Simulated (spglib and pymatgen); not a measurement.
Space group Pbam (No. 55); a = 5.919 Å, b = 11.476 Å, c = 3.525 Å, α = 90.00°, β = 90.00°, γ = 90.00°

| atom | site | symmetry | x | y | z |
|---|---|---|---|---|---|
| Er | 4h | ..m | 0.3716 | 0.1501 | 0.5000 |
| Al | 4h | ..m | 0.3627 | 0.4099 | 0.5000 |
| B | 4g | ..m | 0.1141 | 0.0470 | 0.0000 |
| B | 4g | ..m | 0.1333 | 0.4692 | 0.0000 |
| B | 4g | ..m | 0.0270 | 0.1926 | 0.0000 |
| B | 4g | ..m | 0.2107 | 0.3125 | 0.0000 |

Q: Decompose the zone-centre vibrations into irreducible representations and say which are IR or Raman active.

A: Point group mmm, 24 atoms in the primitive cell, 72 modes. Γ = 12Ag + 12B1g + 6B2g + 6B3g + 6Au + 6B1u + 12B2u + 12B3u. Acoustic: B1u + B2u + B3u. IR active: 5B1u + 11B2u + 11B3u. Raman active: 12Ag + 12B1g + 6B2g + 6B3g. Silent: 6Au. (Labels as in phonopy's character tables, standard setting.)

Coordinates from mp-1213107 of the Materials Project (computed, not measured). (spglib and pymatgen; tolerance 0.01 Å.)
